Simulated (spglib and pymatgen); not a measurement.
Space group P-6m2 (No. 187); a = 2.777 Å, b = 2.777 Å, c = 4.164 Å, α = 90.00°, β = 90.00°, γ = 120.00°

| atom | site | symmetry | x | y | z |
|---|---|---|---|---|---|
| Zn | 1f | -6m2 | 0.6667 | 0.3333 | 0.5000 |
| Ir | 1a | -6m2 | 0.0000 | 0.0000 | 0.0000 |

### Question
Compute the powder pattern for Mo Kα radiation (λ = 0.71073 Å).

### Answer
Simulated powder pattern, Mo Kα, λ = 0.71073 Å (kinematic, ideal powder, no thermal factors, no anomalous dispersion; the 30 strongest lines at most, above 1 %, up to 2θ = 45°):

| 2θ (°) | d (Å) | I/Imax (%) | hkl |
|---|---|---|---|
| 9.79 | 4.164 | 23 | (0001) |
| 16.99 | 2.405 | 37 | (1 0 -1 0) |
| 19.65 | 2.083 | 100 | (1 0 -1 1) |
| 19.66 | 2.082 | 21 | (0002) |
| 26.09 | 1.574 | 24 | (1 0 -1 2) |
| 29.66 | 1.389 | 19 | (1 1 -2 0) |
| 29.67 | 1.388 | 1.5 | (0003) |
| 31.30 | 1.317 | 7.7 | (1 1 -2 1) |
| 34.38 | 1.203 | 5.2 | (2 0 -2 0) |
| 34.39 | 1.202 | 19 | (1 0 -1 3) |
| 35.83 | 1.155 | 38 | (1 1 -2 2)+(2 0 -2 1) |
| 39.91 | 1.041 | 6.5 | (2 0 -2 2) |
| 39.92 | 1.041 | 2.4 | (0004) |
| 42.45 | 0.982 | 3.2 | (1 1 -2 3) |
| 43.68 | 0.955 | 4.8 | (1 0 -1 4) |

Coordinates from mp-1206819 of the Materials Project (computed, not measured). Worked out with spglib and pymatgen to 0.01 Å.
